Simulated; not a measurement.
Consider WS2 (2H monolayer).

The cell holds 3 atoms: 1 W and 2 S. Its edges and angles: a = 3.124 Å, b = 3.124 Å, c = 29.500 Å, α = 90.0°, β = 90.0°, γ = 120.0°. Vacuum lies along c.

```xyz
3
Lattice="3.1239 0.0000 0.0000 -1.5619 2.7054 0.0000 0.0000 0.0000 29.5000" Properties=species:S:1:pos:R:3
W     0.0000    1.8036   14.7500
S     1.5619    0.9018   16.3226
S     1.5619    0.9018   13.1774
```

The structure was relaxed with PBEsol-D3(BJ). The runs that relaxed it are not among those shown. Spin-orbit coupling is left out unless a run names it. PAW set soft_1, made with PBE.

Gaps computed with an electronic-structure code without a self-energy: PBEsol 1.99 eV and HSE06 2.56 eV.

Estimate the G0W0@PBEsol gap with 9×9×1 mesh, 483 empty bands, screening to 90 eV, default PAW files.

About 2.86 eV: on its mesh the run moves the gap from 2.04 eV by +0.82 eV. A band edge moves to another state on the way. Among the scalar-relativistic levels given, HSE06 is nearest (−0.30 eV). Bands and cutoff are finite, so the gap is not at the basis limit. The miss can reach some tenths of an eV and take either sign; the mesh is an error of its own. The mesh in the plane is coarse for a sheet; gap and any exciton binding can still move on denser ones. The many-body steps are scalar-relativistic: spin-orbit coupling is not in them.

Measured cost of this study's runs, whether or not they are used above (WS2, 3 atoms, k-mesh 9×9×1, cutoff 420 eV), all on 1 × NVIDIA H100 80GB HBM3 (shared by up to 6 runs) with 3 threads of AMD EPYC 7R13 (Zen 3), shared host:

| run | level | empty bands | screening cutoff | frequencies | wall time |
| --- | --- | --- | --- | --- | --- |
| SCF and bands | PBEsol | – | – | – | 18 s |
| G0W0 | PBEsol | 483 | 90 eV | contour deformation | 58 s |
| SCF and bands | HSE06 | – | – | – | 26 s |

[Paths, hosts, dates, memory and timing lines, banners, echoed tables and standing remarks are left out of the program output.]

[Logs are printed without paths, hosts, clocks, repeated set-up lines and the standing remarks that a program may print on its own settings, such as how far it seeks lower states.]

[Runs of the session that timed out or met a known fault of the program may be left out.]

[Cells called generated may have been cut or substituted from an entry of the Crystallography Open Database or the Materials Project.]

[Hosts, paths, dates, database ids (printed as entryN), source tags and the programs' standing remarks are cut or masked in the printed files.]
